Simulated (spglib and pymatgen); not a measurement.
Simulated powder pattern, Fe Kα, λ = 1.93735 Å (kinematic, ideal powder, no thermal factors, no anomalous dispersion; the 14 strongest lines at most, above 1 %, up to 2θ = 90°):

```
2θ (°)  I/Imax (%)
------  ----------
20.04          2.3
23.18          4.1
33.02          100
38.93          3.7
47.39           30
51.94          2.9
53.39          1.6
58.97           40
62.93          1.1
69.26           19
78.90           20
88.22          6.9
```

Pick the candidate that matches the pattern.
A) Cs2NaInF6, Fm-3m (No. 225), a = b = c = 8.8733 Å, α = β = γ = 90.00°
B) Cs2TlBiF6, Fm-3m (No. 225), a = b = c = 9.7705 Å, α = β = γ = 90.00°
C) Cs2TlInF6, Fm-3m (No. 225), a = b = c = 9.6423 Å, α = β = γ = 90.00°

C, Cs2TlInF6, Fm-3m (No. 225), a = b = c = 9.6423 Å, α = β = γ = 90.00°

Other candidates: Cs2NaInF6, DFT-relaxed, Materials Project mp-13898; Cs2TlBiF6, DFT-relaxed, Materials Project mp-557664.

Structure: Materials Project mp-989537, relaxed with DFT. (spglib and pymatgen; tolerance 0.01 Å.)
